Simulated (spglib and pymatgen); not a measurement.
Space group P6₃/mcm (No. 193); a = b = 8.260 Å, c = 6.561 Å, α = β = 90.00°, γ = 120.00°

| atom | site | symmetry | x | y | z |
|---|---|---|---|---|---|
| Ca | 4d | 3.2 | 0.3333 | 0.6667 | 0.0000 |
| Ca | 6g | m2m | 0.2491 | 0.2491 | 0.2500 |
| H | 2b | -3.m | 0.0000 | 0.0000 | 0.0000 |
| P | 6g | m2m | 0.6095 | 0.6095 | 0.2500 |

Which lines does a powder of this crystal give with Cu Kα radiation (λ = 1.54184 Å)?

Simulated powder pattern, Cu Kα, λ = 1.54184 Å (kinematic, ideal powder, no thermal factors, no anomalous dispersion; the 30 strongest lines at most, above 1 %, up to 2θ = 90°):

```tsv
2θ (°)	d (Å)	I/Imax (%)	hkl
12.37	7.153	5.5	(1 0 -1 0)
24.90	3.576	6.7	(2 0 -2 0)
27.18	3.280	21	(0002)
29.97	2.982	24	(1 0 -1 2)
33.14	2.704	30	(2 1 -3 0)
34.93	2.569	100	(1 1 -2 2)
35.93	2.500	96	(2 1 -3 1)
37.19	2.418	4.8	(2 0 -2 2)
37.73	2.384	48	(3 0 -3 0)
46.08	1.970	3.7	(2 2 -4 1)
47.90	1.899	8.5	(3 1 -4 1)
52.36	1.748	20	(2 2 -4 2)
53.92	1.700	27	(2 1 -3 3)
56.07	1.640	12	(0004)
57.93	1.592	11	(3 2 -5 1)
58.81	1.570	13	(4 0 -4 2)
59.19	1.561	7.2	(4 1 -5 0)
66.32	1.409	3.8	(4 1 -5 2)
66.70	1.402	6.6	(2 1 -3 4)
69.54	1.352	5.9	(4 2 -6 0)
69.57	1.351	13	(3 0 -3 4)
69.81	1.347	5.0	(3 3 -6 1)
71.94	1.313	5.5	(3 2 -5 3)
72.02	1.311	11	(5 0 -5 2)
74.79	1.269	4.0	(3 3 -6 2)
75.39	1.261	5.7	(5 1 -6 1)
81.54	1.180	7.4	(2 1 -3 5)
85.97	1.131	4.4	(4 1 -5 4)
86.20	1.128	3.6	(5 2 -7 1)
88.21	1.108	3.9	(5 1 -6 3)
```

The structure is the DFT-relaxed one (GGA, GGA+U or r2SCAN) of Materials Project entry mp-1105373. Worked out with spglib and pymatgen to 0.01 Å.
